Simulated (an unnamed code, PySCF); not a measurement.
Molecule: C2H5Br2Si, net charge -1, singlet state. It need not be the lowest isomer of its formula. Whether it binds its extra electron was not tested at this geometry. 
Structure (B3LYP-D3(BJ)/def2-TZVP (unnamed code) minimum search):
```xyz
10

Si    -0.2794    -0.8793     0.0830
C     -1.7621    -1.7621     0.1933
C      1.3277    -1.8538     0.1214
Br     0.3716     0.8484     1.7097
Br    -0.1962     0.4080    -1.8351
H     -2.7060    -1.2925    -0.0625
H     -1.8361    -2.5088     0.9826
H      1.3735    -2.5269    -0.7363
H      1.3549    -2.4495     1.0378
H      2.1926    -1.1915     0.1156
```
Charge -1, spin multiplicity 1.

Total electronic energies in hartree. Valence correlation only, unless marked. Spin-orbit coupling is left out. Frozen are the shells of the preceding noble gas and the d and f shells that filled before the atom's block. Non-relativistic. Basis-set limits of correlation are two-point, X^-3; Hartree-Fock from the larger set. [CCSD(T)-MP2]/basis is that difference in the basis named.

```csv
level,program,energy (Eh)
HF/STO-3G,unnamed code,-5452.58950
HF/def2-TZVPD,PySCF,-5512.56053
HF/def2-QZVPPD,unnamed code,-5512.67258
RI-HF/def2-TZVPP,unnamed code,-5512.55927
RI-HF/def2-TZVPPD,unnamed code,-5512.56259
BLYP-D3(BJ)/def2-TZVPD,unnamed code + dftd3,-5517.22305
r2SCAN-D4/def2-TZVPD,unnamed code + dftd4,-5517.10300
B97M-V/def2-TZVPD,unnamed code,-5516.20747
PBE0/def2-SVP,unnamed code,-5515.55897
PBE0/def2-QZVPP,unnamed code,-5516.50581
BHLYP-D4/def2-TZVPD,unnamed code + dftd4,-5517.14534
TPSSh-D4/def2-TZVPD,PySCF + dftd4,-5517.06860
TPSSh/def2-TZVPD,PySCF,-5517.05357
M06-2X/def2-TZVPD,PySCF,-5517.22112
HSE06-D3(BJ)/def2-TZVPD,unnamed code + dftd3,-5516.39325
HSE06/def2-TZVPD,unnamed code,-5516.38421
wB97M-V/def2-TZVPD,unnamed code,-5516.85256
RI-MP2/def2-TZVPPD,unnamed code,-5513.37716
"RI-MP2/CBS(def2-TZVPPD,def2-QZVPPD)",unnamed code,-5513.6015
CCSD(T)/def2-SVP,unnamed code,-5512.42851
CCSD(T)/def2-SVPD,unnamed code,-5512.49622
CCSD(T)/def2-TZVPPD,unnamed code,-5513.46915
"RI-MP2/CBS(def2-TZVPPD,def2-QZVPPD)+[CCSD(T)-MP2]/def2-TZVPPD",unnamed code,-5513.6932
```

Totals of different functionals don't rank their quality; only differences between species are comparable.
